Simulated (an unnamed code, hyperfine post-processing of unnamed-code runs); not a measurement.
# From spin density to shift: 7Li in Li2Fe3P4O14

A spin-polarised calculation (DFT, PBEsol+U, plane-wave PAW, default files (PAW set soft_2), collinear spin, scalar-relativistic; the unnamed code) with all Fe moments parallel (S = 2 each) puts a spin density ρ↑ − ρ↓ of 0.001208 e/Å³, counted along the moments, at one Li nucleus (3 Fe through links of 96° (2), 106° (1) and 145° (1)). Take g = 2, spin-only moments and Θ = 0 K (a pure Curie law); γ/2π of 7Li is 16.5483 MHz/T.

**Task.** Find the contact field, the hyperfine constant and the contact shift at 340 K and 400 K, supposing that the crystal is a paramagnet with these local moments at both.

1. A spin density ρ_s carries a moment density μB ρ_s, and the contact field is B_c = (2μ₀/3) μB ρ_s. For 1 e/Å³ that is 7.769 T, so B_c = 0.009385 T.

2. With H = A S·I summed over the ions, A = γB_c/(2πS) = 16.5483 × 0.009385 / 2 = 0.0777 MHz.

3. In a field B0 the paramagnet reaches only a fraction of saturation, M/M_sat = g μB (S + 1) B0 / [3 k_B (T − Θ)]. At 340 K this is 3.9513e-03 per tesla, or 0.929 % at 2.35 T.

4. The shift is that fraction of B_c over B0, so B0 drops out: δ = 0.009385 × 3.9513e-03 × 10⁶ = 37 ppm at 340 K.

5. At 400 K it scales by (340 − Θ)/(400 − Θ) = 0.850, to 32 ppm.

6. The sign says that the spin at the nucleus is parallel to the Fe moments, as where half-filled orbitals delocalise onto the site. Over this level and the 2 others of the session's ladder with the same moment and an open gap (any hybrids aside), the field runs from 9.5e-4 to 0.00939 T. Orbital and pseudocontact parts are not included.

Wall times in the study that this comes from, which may hold more runs than are used here (unnamed code, Li2Fe3P4O14, 23 atoms), all on 4 threads of Arm Neoverse V2, shared host:

| run | level | k-mesh | cutoff | runs | wall time |
| --- | --- | --- | --- | --- | --- |
| relaxation of atoms and fields at the nuclei | PBEsol+U, spin-polarised | 4×3×3 | 420 eV | 1 | 7.2 min |
| SCF and fields at the nuclei | PBEsol+U, spin-polarised | 5×4×3 | 420 eV | 4 | 6.6 to 8.8 min each |
| SCF and fields at the nuclei | r2SCAN, spin-polarised | 5×4×3 | 500 eV | 1 | 2.6 min |

[Hosts, paths, dates, database ids (printed as entryN), source tags and the programs' standing remarks are cut or masked in the printed files.]
